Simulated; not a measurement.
An input for the program (TiO2 (Anatase)):

```yaml
crystal:
  lattice:
    - [-1.8921, 1.8921, 4.7573]
    - [1.8921, -1.8921, 4.7573]
    - [1.8921, 1.8921, -4.7573]
  atoms:
    - { symbol: Ti, position: [0.0, 0.0, 0.0] }
    - { symbol: Ti, position: [0.75, 0.25, 0.5] }
    - { symbol: O, position: [0.2081, 0.2081, 0.0] }
    - { symbol: O, position: [0.9581, 0.4581, 0.5] }
    - { symbol: O, position: [0.5419, 0.0419, 0.5] }
    - { symbol: O, position: [0.7919, 0.7919, 0.0] }
kpoints:
  mp_grid: { grid: [6, 6, 6] }
hamiltonian:
  xc: pbe
scf:
  occupations: { method: fixed }
gw:
  n_empty_bands: 250
  ecut_chi: 138
  qp_bands: [v2, c2]
  qp_kpoints: band_edges
  screening: { model: contour_deformation }
```

```sh
dft run input.yaml --threads 3 --pin off --max-ram 64512MiB --backend cuda --events-out ev --progress --plain --runs-dir out --devices 1 --max-vram 24GiB  # rebuilt from the run's record
```

Q: How long will it take on 1 × NVIDIA H100 80GB HBM3 (shared by 3 runs) with 3 threads of AMD EPYC 7R13 (Zen 3), shared host, and how much memory?

It took 48 s; on shared hardware allow 24 s to 95 s. Peak host memory was 1.7 GiB. The sizes that set the cost: 1315 plane waves a state, 30 irreducible k points, 274 bands summed, 253 plane waves in the screening and 6 SCF cycles.

The screening grows as filled bands × empty bands × pairs of k points, times the square of the screening basis for the matrix.

[Paths, hosts, dates, memory and timing lines, banners, echoed tables and standing remarks are left out of the program output.]

[Logs are printed without paths, hosts, clocks, repeated set-up lines and the standing remarks that a program may print on its own settings, such as how far it seeks lower states.]

[Runs of the session that timed out or met a known fault of the program may be left out.]

[Cells called generated may have been cut or substituted from an entry of the Crystallography Open Database or the Materials Project.]

[Hosts, paths, dates, database ids (printed as entryN), source tags and the programs' standing remarks are cut or masked in the printed files.]
